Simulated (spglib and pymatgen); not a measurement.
Simulated powder pattern, Fe Kα, λ = 1.93735 Å (kinematic, ideal powder, no thermal factors, no anomalous dispersion; the 14 strongest lines at most, above 1 %, up to 2θ = 90°):

```tsv
2θ (°)	I/Imax (%)
30.62	25
30.72	100
37.90	29
49.49	39
54.49	21
54.68	15
63.98	13
64.04	25
76.63	7.6
80.86	13
88.68	5.5
88.83	7.8
89.04	5.4
89.09	5.4
```

Q: Pick the candidate that matches the pattern.
A) Li2Ga7, Cm (No. 8), a = 12.1407 Å, b = 8.3754 Å, c = 7.3616 Å, α = γ = 90.00°, β = 115.28°
B) Li3Ag, I4/mmm (No. 139), a = b = 4.2183 Å, c = 7.3372 Å, α = β = γ = 90.00°
C) LiP5, Pna2₁ (No. 33), a = 10.4935 Å, b = 6.6687 Å, c = 6.5738 Å, α = β = γ = 90.00°
D) LiMg, Pm-3m (No. 221), a = b = c = 3.4153 Å, α = β = γ = 90.00°

A: B, Li3Ag, I4/mmm (No. 139), a = b = 4.2183 Å, c = 7.3372 Å, α = β = γ = 90.00°

Other candidates: Li2Ga7, DFT-relaxed, Materials Project mp-1222769; LiP5, DFT-relaxed, Materials Project mp-2412; LiMg, DFT-relaxed, Materials Project mp-1094889.

Structure: Materials Project mp-976408, relaxed with DFT. (spglib and pymatgen; tolerance 0.01 Å.)
